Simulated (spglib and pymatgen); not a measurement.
Space group Fm-3m (No. 225); a = b = c = 10.148 Å, α = β = γ = 90.00°

```csv
atom,site,symmetry,x,y,z
Li,24d,m.mm,0.0000,0.2500,0.2500
Ni,4a,m-3m,0.0000,0.0000,0.0000
Cl,8c,-43m,0.2500,0.2500,0.2500
Cl,24e,4m.m,0.0000,0.0000,0.2376
```

**Question.** Treat the ions as point charges Li +1, Ni +2, Cl -1: what are the Madelung potentials and the lattice sum per formula unit?

**Answer.** Ewald energy -86.79 eV per Li6NiCl8 (-8374 kJ/mol). Potentials: Li (24d) -9.90 V, Ni (4a) -16.28 V, Cl (8c) 9.93 V, Cl (24e) 10.29 V (zero of potential: the cell average). This is the point-charge term alone, without repulsion, polarisation or covalency.

The structure is the DFT-relaxed one (GGA, GGA+U or r2SCAN) of Materials Project entry mp-1211124. By spglib and pymatgen, symprec 0.01 Å.
